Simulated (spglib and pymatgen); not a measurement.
The cell below is in an arbitrary setting: basis, origin, orientation and order of atoms are not standard.

```
La5Bi3
1.0
   -2.21585    -2.94855   -11.26537
    5.82314    -1.48299     7.66971
   -5.73964    -2.54479    10.05451
Bi La
6 10
Direct
  0.80569   0.60522   0.95956
  0.19009   0.22082   0.34396
  0.42129   0.83642   0.57516
  0.92129   0.72082   0.57516
  0.69009   0.10522   0.34396
  0.30569   0.33642   0.95956
  0.88902   0.63748   0.29290
  0.22236   0.30415   0.62623
  0.80569   0.96873   0.95956
  0.30569   0.97291   0.95956
  0.55778   0.72082   0.21165
  0.38902   0.13748   0.29290
  0.05778   0.47291   0.21165
  0.05360   0.46873   0.70747
  0.72236   0.80415   0.62623
  0.55360   0.22082   0.70747
```

Task: Find the space group, the conventional cell and the occupied Wyckoff positions.

Result: Hexagonal, point group 6/mmm, Pearson symbol hP16; the primitive cell holds 16 atoms. Sites, in one of the equivalent choices of origin:

Space group P6₃/mcm (No. 193); a = 9.743 Å, b = 9.743 Å, c = 6.751 Å, α = 90.00°, β = 90.00°, γ = 120.00°

```
atom  site  symmetry       x       y       z
----  ----  --------  ------  ------  ------
La      4d       3.2  0.3333  0.6667  0.0000
La      6g       m2m  0.2521  0.2521  0.2500
Bi      6g       m2m  0.6156  0.6156  0.2500
```

Structure: Materials Project mp-1105962, relaxed with DFT. (spglib and pymatgen; tolerance 0.01 Å.)
